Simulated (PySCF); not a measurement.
Gas-phase reaction: (CH₃)₃Si = SiH₄ + C₃H₄ (allene) + H

Computed with PySCF (xtb for GFN2) and rigid-rotor harmonic-oscillator thermochemistry at 1 bar. † marks an energy on the PBE0/def2-TZVP geometry and frequencies; other levels use their own. MP2 freezes the core. 6-31G* has spherical d functions here. Open shells (unrestricted): (CH₃)₃Si (multiplicity 2), H (multiplicity 2); the rest are closed-shell singlets. GFN2 has no spin-polarisation term. B3LYP is the form with VWN-RPA correlation. (CH₃)₃Si: computed as isolated molecules; such fragments, hydroxides, amides, oligomers or adducts are transient or little studied in the gas. MP2 isn't extrapolated to the basis-set limit; its ΔH°(298 K) is 394.3 kJ in def2-SVP and 416.5 kJ in def2-TZVPP. The harmonic model lacks anharmonicity and excited electronic states, which grow with temperature; levels with a mode under 35 cm⁻¹ are left out. Internal rotation in (CH₃)₃Si is treated as a harmonic vibration of one conformer, which makes the entropy rough.

```
level               ΔE electronic, kJ  ΔH°(298 K), kJ  ΔS°(298 K), J/K  ΔG°(2000 K), kJ
------------------  -----------------  --------------  ---------------  ---------------
B3LYP/6-31G*                      446             391              223              -60
GFN2-xTB                          333             271              220             -185
M06-2X/def2-TZVP†                 470             416              224              -36
MP2/def2-TZVPP†                   470             416              224              -36
PBE0/def2-QZVP†                   480             426              224              -26
PBE0/def2-TZVP                    477             423              224              -29
r2SCAN/def2-TZVP†                 479             425              224              -27
ωB97X-V/def2-TZVP†                469             415              224              -37
```
ΔH° is lowest at GFN2-xTB and highest at PBE0/def2-QZVP†. No reference value is set beside these.
